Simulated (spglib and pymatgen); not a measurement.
# CaNdAl₃O₇ structure problem

The cell below is in an arbitrary setting: basis, origin, orientation and order of atoms are not standard.

```yaml
crystal:
  lattice:
    - [0.00000, 11.13835, -5.16376]
    - [-5.48972, 5.56918, -5.16376]
    - [-5.48972, -5.56918, 5.16376]
  atoms:
    - { symbol: Al, position: [0.14667, 0.24804, 0.95476] }
    - { symbol: Al, position: [0.51327, 0.37774, 0.53426] }
    - { symbol: Al, position: [0.71347, 0.96464, 0.23816] }
    - { symbol: Al, position: [0.97667, 0.55974, 0.14306] }
    - { symbol: Al, position: [0.51327, 0.66854, 0.82506] }
    - { symbol: Al, position: [0.97667, 0.05974, 0.64306] }
    - { symbol: Ca, position: [0.95637, 0.42034, 0.46306] }
    - { symbol: Ca, position: [0.95637, 0.73974, 0.78246] }
    - { symbol: Nd, position: [0.65517, 0.21784, 0.98496] }
    - { symbol: Nd, position: [0.30877, 0.89104, 0.31176] }
    - { symbol: O, position: [0.05737, 0.62404, 0.57876] }
    - { symbol: O, position: [0.92257, 0.45054, 0.17506] }
    - { symbol: O, position: [0.84307, 0.60044, 0.84976] }
    - { symbol: O, position: [0.70947, 0.16724, 0.28296] }
    - { symbol: O, position: [0.17487, 0.99854, 0.47826] }
    - { symbol: O, position: [0.42137, 0.70114, 0.92446] }
    - { symbol: O, position: [0.92257, 0.02774, 0.75226] }
    - { symbol: O, position: [0.17487, 0.72454, 0.20426] }
    - { symbol: O, position: [0.70947, 0.91984, 0.03556] }
    - { symbol: O, position: [0.84307, 0.35304, 0.60236] }
    - { symbol: O, position: [0.47737, 0.91404, 0.28876] }
    - { symbol: O, position: [0.66147, 0.37494, 0.82786] }
    - { symbol: O, position: [0.28367, 0.25274, 0.95006] }
    - { symbol: O, position: [0.42137, 0.27834, 0.50166] }
```

Problem. Find the space group, the conventional cell and the occupied Wyckoff positions.

Solution. Orthorhombic, point group mm2, Pearson symbol oS48; the primitive cell holds 24 atoms. Sites, in one of the equivalent choices of origin:

Space group Cmm2 (No. 35); a = 10.9794 Å, b = 11.1384 Å, c = 5.1638 Å, α = β = γ = 90.00°

| atom | site | symmetry | x | y | z |
|---|---|---|---|---|---|
| Ca | 4d | .m. | 0.3403 | 0.0000 | 0.5161 |
| Nd | 4e | m.. | 0.0000 | 0.1634 | 0.4905 |
| Al | 4d | .m. | 0.1454 | 0.0000 | 0.9592 |
| Al | 4e | m.. | 0.0000 | 0.3583 | 0.0424 |
| Al | 4c | ..2 | 0.2500 | 0.2500 | 0.9958 |
| O | 8f | 1 | 0.2114 | 0.1253 | 0.8005 |
| O | 8f | 1 | 0.1237 | 0.2834 | 0.1962 |
| O | 4d | .m. | 0.1370 | 0.0000 | 0.2976 |
| O | 4e | m.. | 0.0000 | 0.3550 | 0.7051 |
| O | 2b | mm2 | 0.0000 | 0.5000 | 0.1888 |
| O | 2a | mm2 | 0.0000 | 0.0000 | 0.8110 |

Structure: Materials Project mp-1227115, relaxed with DFT. By spglib and pymatgen, symprec 0.01 Å.
